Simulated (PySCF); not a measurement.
Gas-phase reaction: 2 SnO₂ + SnH₂ + 2 H₂O ⇌ 3 Sn(OH)₂

Computed with PySCF and rigid-rotor harmonic-oscillator thermochemistry at 1 bar. † marks an energy on the PBE0/def2-TZVP geometry and frequencies. MP2 freezes the core. All species are closed-shell singlets. B3LYP is the form with VWN-RPA correlation. Sn: scalar-relativistic def2 core potential, no spin-orbit coupling. SnO₂, SnH₂, Sn(OH)₂: computed as isolated molecules; such fragments, hydroxides, amides, oligomers or adducts are transient or little studied in the gas. MP2 isn't extrapolated to the basis-set limit.

B3LYP/def2-TZVP† gives ΔH°(298 K) = -983 kJ.

### Question
What do ωB97M-V/def2-TZVP†, HF/def2-TZVP†, MP2/def2-TZVPP† give?

### Answer
ωB97M-V/def2-TZVP†: -1044 kJ; HF/def2-TZVP†: -1145 kJ; MP2/def2-TZVPP†: -940 kJ. For scale, ΔH°(298 K) is -983 kJ at this level, -1044 kJ at ωB97M-V/def2-TZVP†, and runs from -1145 to -901 kJ over the 18 levels computed.
